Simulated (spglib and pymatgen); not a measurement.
## Y2FeC4 in Ibam

Space group Ibam (No. 72); a = 7.4881 Å, b = 9.6882 Å, c = 5.0438 Å, α = β = γ = 90.00°

| atom | site | symmetry | x | y | z |
|---|---|---|---|---|---|
| Y | 8j | ..m | 0.1575 | 0.3544 | 0.0000 |
| Fe | 4a | 222 | 0.0000 | 0.0000 | 0.2500 |
| C | 8j | ..m | 0.3367 | 0.1282 | 0.0000 |
| C | 8j | ..m | 0.1654 | 0.0770 | 0.0000 |

### Question
Generate every atomic position in the conventional cell.

### Answer
28 atoms, in fractional coordinates:

```json
[
 {"atom": "Y", "x": "0.1575", "y": "0.3544", "z": "0.0000"},
 {"atom": "Y", "x": "0.1575", "y": "0.6456", "z": "0.5000"},
 {"atom": "Y", "x": "0.3425", "y": "0.1456", "z": "0.5000"},
 {"atom": "Y", "x": "0.3425", "y": "0.8544", "z": "0.0000"},
 {"atom": "Y", "x": "0.6575", "y": "0.1456", "z": "0.0000"},
 {"atom": "Y", "x": "0.6575", "y": "0.8544", "z": "0.5000"},
 {"atom": "Y", "x": "0.8425", "y": "0.3544", "z": "0.5000"},
 {"atom": "Y", "x": "0.8425", "y": "0.6456", "z": "0.0000"},
 {"atom": "Fe", "x": "0.0000", "y": "0.0000", "z": "0.2500"},
 {"atom": "Fe", "x": "0.0000", "y": "0.0000", "z": "0.7500"},
 {"atom": "Fe", "x": "0.5000", "y": "0.5000", "z": "0.2500"},
 {"atom": "Fe", "x": "0.5000", "y": "0.5000", "z": "0.7500"},
 {"atom": "C", "x": "0.1633", "y": "0.3718", "z": "0.5000"},
 {"atom": "C", "x": "0.1633", "y": "0.6282", "z": "0.0000"},
 {"atom": "C", "x": "0.3367", "y": "0.1282", "z": "0.0000"},
 {"atom": "C", "x": "0.3367", "y": "0.8718", "z": "0.5000"},
 {"atom": "C", "x": "0.6633", "y": "0.1282", "z": "0.5000"},
 {"atom": "C", "x": "0.6633", "y": "0.8718", "z": "0.0000"},
 {"atom": "C", "x": "0.8367", "y": "0.3718", "z": "0.0000"},
 {"atom": "C", "x": "0.8367", "y": "0.6282", "z": "0.5000"},
 {"atom": "C", "x": "0.1654", "y": "0.0770", "z": "0.0000"},
 {"atom": "C", "x": "0.1654", "y": "0.9230", "z": "0.5000"},
 {"atom": "C", "x": "0.3346", "y": "0.4230", "z": "0.5000"},
 {"atom": "C", "x": "0.3346", "y": "0.5770", "z": "0.0000"},
 {"atom": "C", "x": "0.6654", "y": "0.4230", "z": "0.0000"},
 {"atom": "C", "x": "0.6654", "y": "0.5770", "z": "0.5000"},
 {"atom": "C", "x": "0.8346", "y": "0.0770", "z": "0.5000"},
 {"atom": "C", "x": "0.8346", "y": "0.9230", "z": "0.0000"}
]
```

The structure is the DFT-relaxed one (GGA, GGA+U or r2SCAN) of Materials Project entry mp-1103537. (spglib and pymatgen; tolerance 0.01 Å.)
